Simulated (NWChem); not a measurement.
```
             SMILES  formula       geometry optimised at
-  ----------------  -------  --------------------------
A   C=C[SiH2][SiH3]  C2H8Si2  B3LYP/6-31G* (spherical d)
B       C(C(C)=C)#C     C5H6  B3LYP/6-31G* (spherical d)
C  C1[SiH2][SiH2]C1  C2H8Si2  B3LYP/6-31G* (spherical d)
D         C1=CCC=C1     C5H6  B3LYP/6-31G* (spherical d)
```

Problem. Rank by solvation free energy in water, lowest first, as NWChem gives it at B3LYP/6-31G* with SMD on gas-phase geometries. Flexible species stand in one conformer each, which need not be the lowest.

Solution. D (-0.5 kcal/mol), B (0.8 kcal/mol), C (2.6 kcal/mol), A (3.4 kcal/mol)
